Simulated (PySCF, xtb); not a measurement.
C3H3BO3, SMILES C=C1OB(O)C1=O. One conformer was computed; it need not be the lowest.

Harmonic wavenumbers (cm⁻¹) from GFN2-xTB (xtb) at its own minimum, in rising order: 91, 222, 242, 253, 383, 538, 557, 575, 697, 713, 717, 855, 875, 888, 922, 1097, 1171, 1354, 1414, 1715, 1817, 3113, 3157, 3625.

### Question
What does PBE-D3(BJ)/def2-SVP (PySCF) give at its own minimum? (Estimate from the structure and the level; the computed values follow.)

### Answer
105, 236, 248, 278, 408, 518, 552, 577, 697, 705, 760, 837, 872, 880, 933, 1106, 1210, 1329, 1496, 1693, 1824, 3097, 3207, 3763. Paired by order, the mean absolute difference is 24 cm⁻¹ and the zero-point energies are 38.6 and 39.1 kcal/mol.
